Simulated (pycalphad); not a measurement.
Computed with pycalphad from the COST 507 light-alloy database (1999), at 1 atm. These are 1990s assessments: newer ones move some temperatures and phases. Amounts are mole fractions of atoms.

Task: Give the equilibrium state of Mg-0.37Zn-2.74Cu (at.%) at 800 K.

Result: HCP_A3, fraction 0.771, with 0.08 Zn, 0.04 Cu at.%; LIQUID, fraction 0.229, with 1.3 Zn, 11.8 Cu at.%.

Task: Give the equilibrium state of Mg-0.37Zn-2.74Cu (at.%) at 750 K.

Result: 
```
T = 750.00 K, P = 101325 Pa, N = 1 mol of atoms
G = -31758 J/mol, H = 12933 J/mol, S = 59.59 J/(mol K)  (SER reference)
chemical potentials (J/mol): Mg -30839, Zn -76431, Cu -58199
phase             fraction      x(Mg)      x(Zn)      x(Cu)
HCP_A3              0.8394     0.9985     0.0010   0.000445
LIQUID              0.1501     0.8244     0.0189     0.1568
CUMG2               0.0105     0.6667       none     0.3333
```

Database names, with the compositions (at.%) that they take in these runs: CUMG2: Mg 67 Cu 33. HCP_A3 is hcp. An entry "none" or "no" means that the model of the phase leaves that element out.
